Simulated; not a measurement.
What each level gives and costs: TiNb2ZnO8 (P1, 12 atoms in the cell)

Cell: a = 4.7414 Å, b = 5.8021 Å, c = 5.0327 Å, α = 90.00°, β = 91.48°, γ = 90.00°.

Program: an electronic-structure code, default PAW files made with PBE; each row names its functional.

Base settings: basis.ecutwfc = 420 eV; kpoints.mp_grid.grid = 3 2 2; hamiltonian.xc = hse06; hamiltonian.pseudopotentials = {kind: paw} (the program's default PAW files); scf.occupations.method = fixed.

Differences are taken from HSE06, a reference of convenience: it is no measurement, and no ranking of the functionals follows.

Core times come from one kind of shared machine and are given to one figure; runs under 30 s give none.

The starting cell comes from a database of computed structures (which also holds hypothetical and non-ambient phases and stackings), without a prior relaxation at this level. Its atoms were displaced at random from the sites of space group no. 3. In the base run, with a pressure of about -11 GPa the cell is away from its equilibrium volume at this level. In the base run, forces exceed 1 eV/Å. The program's pressure includes its estimate of the finite-basis (Pulay) stress.

```
level   gap on the mesh less reference (eV)  pressure less reference (GPa)  largest difference in the force on any atom (eV/Å)  core time / reference (rough)
------  -----------------------------------  -----------------------------  --------------------------------------------------  -----------------------------
PBEsol                               -1.492                           1.23                                               0.534                              –
PBE0                                  0.760                          -0.13                                               0.013                            1.0
HSE06                                 0.000                           0.00                                               0.000                              1
```

PBEsol ran in under 30 s, against roughly 200 s for HSE06.

Keys are those of the program.
